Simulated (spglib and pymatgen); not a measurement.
## PrPt2 in Fd-3m

Space group Fd-3m, origin choice 1 (No. 227); a = b = c = 7.791 Å, α = β = γ = 90.00°

```tsv
atom	site	symmetry	x	y	z
Pr	8b	-43m	0.5000	0.5000	0.5000
Pt	16c	.-3m	0.1250	0.1250	0.1250
```

What layers does a cut along (001) meet, and what is the surface unit cell?

Surface mesh 5.509 Å × 5.509 Å, angle 90.0°, area 30.35 Å². The stacking repeats (up to a lateral shift) every 3.895 Å. Layers (atoms within 0.1 Å grouped), per mesh:

| layer | height (Å) | atoms | gap to next (Å) |
|---|---|---|---|
| 1 | 0.00 | Pr | 0.97 |
| 2 | 0.97 | Pt2 | 0.97 |
| 3 | 1.95 | Pr | 0.97 |
| 4 | 2.92 | Pt2 | 0.97 |

The structure is the DFT-relaxed one (GGA, GGA+U or r2SCAN) of Materials Project entry mp-1061. By spglib and pymatgen, symprec 0.01 Å.
